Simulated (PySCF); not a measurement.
Gas-phase reaction: 2 GaCl2NH2 + Cl2 = 2 GaHCl2 + N2 + 2 HCl

Computed with PySCF (xtb for GFN2) and rigid-rotor harmonic-oscillator thermochemistry at 1 bar. † marks an energy on the PBE0/def2-TZVP geometry and frequencies; other levels use their own. MP2 freezes the core. 6-31G* has spherical d functions here. All species are closed-shell singlets. B3LYP is the form with VWN-RPA correlation. Ga: all electrons, no relativistic terms. GaCl2NH2, GaHCl2: computed as isolated molecules; such fragments, hydroxides, amides, oligomers or adducts are transient or little studied in the gas. MP2 isn't extrapolated to the basis-set limit; its ΔH°(298 K) is -92.9 kJ in def2-SVP and -37.5 kJ in def2-TZVPP. The harmonic model lacks anharmonicity and excited electronic states, which grow with temperature; levels with a mode under 35 cm⁻¹ are left out. Soft modes under 120 cm⁻¹ make the harmonic entropy rough for GaCl2NH2. Warning, point group unlike the PBE0 one: GaCl2NH2 (B3LYP/6-31G*, GFN2-xTB, PBE/def2-SVP).

ΔH° and ΔS° at 298 K: B3LYP/6-31G* -63 kJ, 258 J/K; GFN2-xTB 200 kJ, 248 J/K; MP2/def2-SVP† -93 kJ, 246 J/K; PBE/def2-SVP -28 kJ, 251 J/K; PBE0/def2-QZVP† -3 kJ, 246 J/K.

Problem. With the heat capacities included, give log10 K (1 bar) at 500, 600, 800, 1200, 2500 K from B3LYP/6-31G*, GFN2-xTB, MP2/def2-SVP†, PBE/def2-SVP, PBE0/def2-QZVP†.

Solution. 
```csv
T (K),B3LYP/6-31G*,GFN2-xTB,MP2/def2-SVP†,PBE/def2-SVP,PBE0/def2-QZVP†
500,20.0,-7.9,22.5,16.0,13.2
600,18.9,-4.5,20.9,15.5,13.1
800,17.5,-0.2,18.8,14.8,12.9
1200,16.0,4.0,16.6,14.0,12.7
2500,14.2,8.1,14.1,13.0,12.2
```
